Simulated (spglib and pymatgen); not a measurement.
Rb6Te2O9 structure problem

The cell below is in an arbitrary setting: basis, origin, orientation and order of atoms are not standard.

```cif
data_O18Rb12Te4
_chemical_formula_sum 'O18 Rb12 Te4'
_space_group_name_H-M_alt 'P 1'
_space_group_IT_number 1
_cell_length_a 8.74646
_cell_length_b 11.02720
_cell_length_c 8.74646
_cell_angle_alpha 67.860
_cell_angle_beta 92.851
_cell_angle_gamma 67.860
loop_
_space_group_symop_operation_xyz
  'x, y, z'
loop_
_atom_site_label
_atom_site_type_symbol
_atom_site_fract_x
_atom_site_fract_y
_atom_site_fract_z
_atom_site_occupancy
O1 O 0.70915 0.90331 0.17646 1
O2 O 0.54215 0.39151 0.84026 1
O3 O 0.64615 0.60581 0.77106 1
O4 O 0.45755 0.89151 0.92486 1
O5 O 0.24055 0.23931 0.49646 1
O6 O 0.11375 0.73931 0.62326 1
O7 O 0.86295 0.18901 0.98786 1
O8 O 0.13755 0.55551 0.39346 1
O9 O 0.38835 0.10581 0.02886 1
O10 O 0.49335 0.36191 0.41546 1
O11 O 0.35055 0.89741 0.28346 1
O12 O 0.60515 0.68901 0.24566 1
O13 O 0.03275 0.86191 0.87606 1
O14 O 0.79375 0.40331 0.09186 1
O15 O 0.75795 0.93291 0.60126 1
O16 O 0.21855 0.43291 0.14066 1
O17 O 0.01075 0.05551 0.52026 1
O18 O 0.90075 0.39741 0.73326 1
Rb1 Rb 0.22175 0.41001 0.82826 1
Rb2 Rb 0.80575 0.38481 0.41226 1
Rb3 Rb 0.62385 0.17221 0.20636 1
Rb4 Rb 0.42035 0.61801 0.50846 1
Rb5 Rb 0.42765 0.62261 0.01016 1
Rb6 Rb 0.83095 0.67681 0.50826 1
Rb7 Rb 0.02955 0.88481 0.18846 1
Rb8 Rb 0.44555 0.91001 0.60446 1
Rb9 Rb 0.12555 0.17681 0.21366 1
Rb10 Rb 0.82365 0.67221 0.00656 1
Rb11 Rb 0.12575 0.11801 0.80306 1
Rb12 Rb 0.62745 0.12261 0.81036 1
Te1 Te 0.97985 0.89741 0.65416 1
Te2 Te 0.75165 0.39741 0.88236 1
Te3 Te 0.27145 0.39741 0.36256 1
Te4 Te 0.49965 0.89741 0.13436 1
```

**Question.** What is the symmetry of this crystal? Give space group, standard cell and sites.

**Answer.** Monoclinic, point group 2/m, Pearson symbol mS68; the primitive cell holds 34 atoms. Sites, in one of the equivalent choices of origin:

Space group C2/c (No. 15); a = 12.058 Å, b = 12.673 Å, c = 11.027 Å, α = γ = 90.00°, β = 123.14°

```tsv
atom	site	symmetry	x	y	z
Rb	8f	1	0.3729	0.1501	0.0248
Rb	8f	1	0.1320	0.1027	0.5294
Rb	8f	1	0.2206	0.1381	0.2626
Te	4e	2	0.0000	0.1240	0.7500
Te	4e	2	0.0000	0.3958	0.2500
O	8f	1	0.1019	0.4803	0.2145
O	8f	1	0.1066	0.3134	0.4081
O	8f	1	0.3683	0.2923	0.2441
O	8f	1	0.4000	0.3789	0.0416
O	4e	2	0.0000	0.0251	0.2500
```

The structure is the DFT-relaxed one (GGA, GGA+U or r2SCAN) of Materials Project entry mp-31039. By spglib and pymatgen, symprec 0.01 Å.
